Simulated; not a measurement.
Input (B3LYP-D3(BJ)/def2-TZVP):

Input for the program:
```yaml
crystal:
  periodic: [false, false, false]
  atoms:
    - {symbol: Si, position_ang: [-1.08036760, -0.02750299, 0.25755079]}
    - {symbol: Si, position_ang: [1.05341001, 0.02281748, -0.26740444]}
    - {symbol: H, position_ang: [-1.94154680, 1.07243954, -0.19439679]}
    - {symbol: H, position_ang: [-1.85746804, -1.23079360, -0.06854242]}
    - {symbol: H, position_ang: [1.92050540, -1.07765961, 0.17374669]}
    - {symbol: H, position_ang: [1.83453838, 1.22600502, 0.05257779]}
basis:
  gaussian:
    orbitals: def2-TZVP
hamiltonian:
  xc: b3lyp
  dispersion: d3bj
relax: {f_tol: 0.002, max_steps: 150}
```

Output:

```
Functional definition: B3LYP
integrals: 0.02 GiB planned
698 factors; their error is unknown
mean field: 0.26 GiB planned
mean field evaluation 1: about -15819.3336 eV, gradient 1.3e1 eV
mean field evaluation 2: about -15819.8615 eV, gradient 7.1e0 eV
mean field evaluation 4: about -15820.0290 eV, gradient 3.1e-1 eV
mean field evaluation 8: about -15820.0803 eV, gradient 1.2e-1 eV
mean field -15820.08030318 eV, -581.3772279062 hartree, gradient 4.1e-5 eV, S^2 0.000000; 0 other end points of the search recorded, 0 dependent functions left out
the calculation of the forces begins
reference -15820.08055120 eV, -581.3772370208 hartree; 16, 16 occupied and 82, 82 virtual orbitals, 698 factors
relax step   1: F+E_penalty+E_count = -15820.30894549 eV  Δ(F+E_penalty+E_count) = +0.000e0 eV  max|allowed force component| = 4.204e-1 eV/Å  Δτ_max = 0.0000 Å  (23 SCF iters, accepted)
these checks for a lower state are left out or cut short: starts, cluster_reference, orbital_swaps, neighbouring_geometries, increment
integrals: 0.02 GiB planned
698 factors; their error is unknown
mean field: 0.26 GiB planned
mean field evaluation 16: about -15820.0930 eV, gradient 3.3e-2 eV
mean field -15820.14367422 eV, -581.3795567491 hartree, gradient 2.0e-5 eV, S^2 0.000000; 0 other end points of the search recorded, 0 dependent functions left out
the calculation of the forces begins
reference -15820.14391939 eV, -581.3795657590 hartree; 16, 16 occupied and 82, 82 virtual orbitals, 698 factors
relax step   2: F+E_penalty+E_count = -15820.37377718 eV  Δ(F+E_penalty+E_count) = -6.483e-2 eV  max|allowed force component| = 2.095e-1 eV/Å  Δτ_max = 0.1041 Å  (26 SCF iters, accepted)
these checks for a lower state are left out or cut short: starts, cluster_reference, orbital_swaps, neighbouring_geometries, increment
integrals: 0.02 GiB planned
698 factors; their error is unknown
mean field: 0.26 GiB planned
mean field -15820.15413135 eV, -581.3799410415 hartree, gradient 8.1e-5 eV, S^2 0.000000; 0 other end points of the search recorded, 0 dependent functions left out
the calculation of the forces begins
reference -15820.15437670 eV, -581.3799500580 hartree; 16, 16 occupied and 82, 82 virtual orbitals, 698 factors
relax step   3: F+E_penalty+E_count = -15820.38353001 eV  Δ(F+E_penalty+E_count) = -9.753e-3 eV  max|allowed force component| = 1.146e-1 eV/Å  Δτ_max = 0.0250 Å  (25 SCF iters, accepted)
these checks for a lower state are left out or cut short: starts, cluster_reference, orbital_swaps, neighbouring_geometries, increment
integrals: 0.02 GiB planned
698 factors; their error is unknown
mean field: 0.26 GiB planned
mean field -15820.15497204 eV, -581.3799719363 hartree, gradient 7.8e-5 eV, S^2 0.000000; 0 other end points of the search recorded, 0 dependent functions left out
the calculation of the forces begins
reference -15820.15521570 eV, -581.3799808906 hartree; 16, 16 occupied and 82, 82 virtual orbitals, 698 factors
relax step   4: F+E_penalty+E_count = -15820.38513460 eV  Δ(F+E_penalty+E_count) = -1.605e-3 eV  max|allowed force component| = 3.113e-1 eV/Å  Δτ_max = 0.0318 Å  (24 SCF iters, accepted)
these checks for a lower state are left out or cut short: starts, cluster_reference, orbital_swaps, neighbouring_geometries, increment
integrals: 0.02 GiB planned
698 factors; their error is unknown
mean field: 0.26 GiB planned
mean field evaluation 32: about -15820.0742 eV, gradient 2.9e0 eV
mean field -15820.15086555 eV, -581.3798210254 hartree, gradient 7.9e-5 eV, S^2 0.000000; 0 other end points of the search recorded, 0 dependent functions left out
the calculation of the forces begins
reference -15820.15110727 eV, -581.3798299085 hartree; 16, 16 occupied and 82, 82 virtual orbitals, 698 factors
relax step   5: F+E_penalty+E_count = -15820.38013132 eV  Δ(F+E_penalty+E_count) = +5.003e-3 eV  max|allowed force component| = 4.133e-1 eV/Å  Δτ_max = 0.0464 Å  (24 SCF iters, rejected (line search))
these checks for a lower state are left out or cut short: starts, cluster_reference, orbital_swaps, neighbouring_geometries, increment
integrals: 0.02 GiB planned
698 factors; their error is unknown
mean field: 0.26 GiB planned
mean field -15820.15826443 eV, -581.3800929295 hartree, gradient 7.2e-5 eV, S^2 0.000000; 0 other end points of the search recorded, 0 dependent functions left out
the calculation of the forces begins
reference -15820.15850780 eV, -581.3801018732 hartree; 16, 16 occupied and 82, 82 virtual orbitals, 698 factors
relax step   6: F+E_penalty+E_count = -15820.38775156 eV  Δ(F+E_penalty+E_count) = -2.617e-3 eV  max|allowed force component| = 3.417e-3 eV/Å  Δτ_max = 0.0103 Å  (25 SCF iters, accepted)
these checks for a lower state are left out or cut short: starts, cluster_reference, orbital_swaps, neighbouring_geometries, increment
integrals: 0.02 GiB planned
698 factors; their error is unknown
mean field: 0.26 GiB planned
mean field -15820.15828764 eV, -581.3800937825 hartree, gradient 4.8e-5 eV, S^2 0.000000; 0 other end points of the search recorded, 0 dependent functions left out
the calculation of the forces begins
reference -15820.15853097 eV, -581.3801027247 hartree; 16, 16 occupied and 82, 82 virtual orbitals, 698 factors
relax step   7: F+E_penalty+E_count = -15820.38775647 eV  Δ(F+E_penalty+E_count) = -4.913e-6 eV  max|allowed force component| = 2.104e-4 eV/Å  Δτ_max = 0.0009 Å  (18 SCF iters, accepted)
integrals: 0.02 GiB planned
698 factors; their error is unknown
mean field: 0.26 GiB planned
mean field -15820.15828764 eV, -581.3800937825 hartree, gradient 4.8e-5 eV, S^2 0.000000; 1 other end points of the search recorded, 0 dependent functions left out
the calculation of the forces begins
reference -15820.15853097 eV, -581.3801027247 hartree; 16, 16 occupied and 82, 82 virtual orbitals, 698 factors
Total energy: -15820.38799980 eV, -581.3885355486 hartree
Atom 0 at    -1.076711    -0.032575     0.166370 Å, force     0.000168     0.000185     0.000016 eV/Å
Atom 1 at     1.053067     0.027642    -0.181871 Å, force    -0.000093    -0.000094     0.000036 eV/Å
Atom 2 at    -1.896311     1.151667    -0.167246 Å, force    -0.000210     0.000092    -0.000037 eV/Å
Atom 3 at    -1.805531    -1.302815    -0.035584 Å, force    -0.000053    -0.000134    -0.000011 eV/Å
Atom 4 at     1.872731    -1.156541     0.151799 Å, force     0.000159    -0.000122    -0.000022 eV/Å
Atom 5 at     1.781825     1.297927     0.020063 Å, force     0.000028     0.000073     0.000018 eV/Å
Dipole moment:    -0.000007    -0.000012    -0.000000 e Å
```
